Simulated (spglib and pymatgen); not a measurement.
Simulated powder pattern, Fe Kα, λ = 1.93735 Å (kinematic, ideal powder, no thermal factors, no anomalous dispersion; the 14 strongest lines at most, above 1 %, up to 2θ = 90°):

```json
[
 {"2θ (°)": "14.75", "I/Imax (%)": "8.2"},
 {"2θ (°)": "25.83", "I/Imax (%)": "22"},
 {"2θ (°)": "29.74", "I/Imax (%)": "8.2"},
 {"2θ (°)": "29.87", "I/Imax (%)": "9.8"},
 {"2θ (°)": "39.79", "I/Imax (%)": "10"},
 {"2θ (°)": "45.55", "I/Imax (%)": "38"},
 {"2θ (°)": "52.87", "I/Imax (%)": "11"},
 {"2θ (°)": "53.10", "I/Imax (%)": "32"},
 {"2θ (°)": "55.35", "I/Imax (%)": "49"},
 {"2θ (°)": "61.77", "I/Imax (%)": "18"},
 {"2θ (°)": "62.05", "I/Imax (%)": "100"},
 {"2θ (°)": "66.18", "I/Imax (%)": "5.8"},
 {"2θ (°)": "68.09", "I/Imax (%)": "24"},
 {"2θ (°)": "84.21", "I/Imax (%)": "7.3"}
]
```

Task: To which candidate does the pattern belong?
A) Li(Co3P2)2, P-6m2 (No. 187), a = b = 6.4802 Å, c = 3.3120 Å, α = β = 90.00°, γ = 120.00°
B) Li(CoGe)6, P6/mmm (No. 191), a = b = 5.0048 Å, c = 7.5486 Å, α = β = 90.00°, γ = 120.00°
C) Li6CoCl8, Fm-3m (No. 225), a = b = c = 10.2964 Å, α = β = γ = 90.00°
D) LiCoF4, P2₁/c (No. 14), a = 5.5317 Å, b = 4.7446 Å, c = 5.6223 Å, α = γ = 90.00°, β = 114.38°

Result: B, Li(CoGe)6, P6/mmm (No. 191), a = b = 5.0048 Å, c = 7.5486 Å, α = β = 90.00°, γ = 120.00°

Other candidates: LiCoF4, DFT-relaxed, Materials Project mp-554689; Li6CoCl8, DFT-relaxed, Materials Project mp-505391; Li(Co3P2)2, DFT-relaxed, Materials Project mp-8864.

Structure: Materials Project mp-4107, relaxed with DFT. By spglib and pymatgen, symprec 0.01 Å.
